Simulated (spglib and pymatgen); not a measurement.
```cif
data_CsO8ScW2
_chemical_formula_sum 'Cs1 Sc1 W2 O8'
_space_group_name_H-M_alt 'P-3m1'
_space_group_IT_number 164
_space_group_name_Hall '-P 3 2"'
_cell_length_a 5.92725
_cell_length_b 5.92725
_cell_length_c 8.10580
_cell_angle_alpha 90.000
_cell_angle_beta 90.000
_cell_angle_gamma 120.000
loop_
_atom_site_label
_atom_site_type_symbol
_atom_site_symmetry_multiplicity
_atom_site_Wyckoff_symbol
_atom_site_fract_x
_atom_site_fract_y
_atom_site_fract_z
_atom_site_occupancy
Cs1 Cs 1 a 0.00000 0.00000 0.00000 1
Sc1 Sc 1 b 0.00000 0.00000 0.50000 1
W1 W 2 d 0.33333 0.66667 0.27365 1
O1 O 6 i 0.16421 0.32842 0.34343 1
O2 O 2 d 0.33333 0.66667 0.05411 1
```

Problem. How many optical modes are there at Γ, of which symmetry, and which show in IR and Raman spectra?

Solution. Point group -3m, 12 atoms in the primitive cell, 36 modes. Γ = 4A1g + A2g + 5Eg + A1u + 6A2u + 7Eu. Acoustic: A2u + Eu. IR active: 5A2u + 6Eu. Raman active: 4A1g + 5Eg. Silent: A2g + A1u. (Labels as in phonopy's character tables, standard setting.)

The structure is the DFT-relaxed one (GGA, GGA+U or r2SCAN) of Materials Project entry mp-1213157. (spglib and pymatgen; tolerance 0.01 Å.)
